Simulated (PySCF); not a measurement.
One ligand Y is varied and pulled off as a radical: Cd(OCH3)1–Y. Gas-phase values, no solvent. One relaxed conformer stands for each flexible species; it need not be the lowest. Multiplicities are imposed; where one is given, others were not computed. Strings in code marks are SMILES.

Computed with B3LYP-D3(BJ)/def2-TZVP // r2SCAN-D4/def2-SVP run with PySCF. All candidates: neutral, multiplicity 1. B3LYP has the VWN-RPA correlation part, as in Gaussian. 

```yaml
LUMO: -1.83 eV
HOMO: -6.97 eV
HOMO–LUMO gap: 5.14 eV
```

### Question
Say which member has these values.
A. [Cd(OCH3)(F)]
B. [Cd(OCH3)(Cl)]
C. [Cd(OCH3)(CH3)]
D. [Cd(OCH3)2]

### Answer
D, [Cd(OCH3)2]. The others give [Cd(OCH3)(CH3)]: -0.86 eV, -6.55 eV, 5.69 eV; [Cd(OCH3)(Cl)]: -2.21 eV, -7.31 eV, 5.10 eV; [Cd(OCH3)(F)]: -2.25 eV, -7.39 eV, 5.14 eV
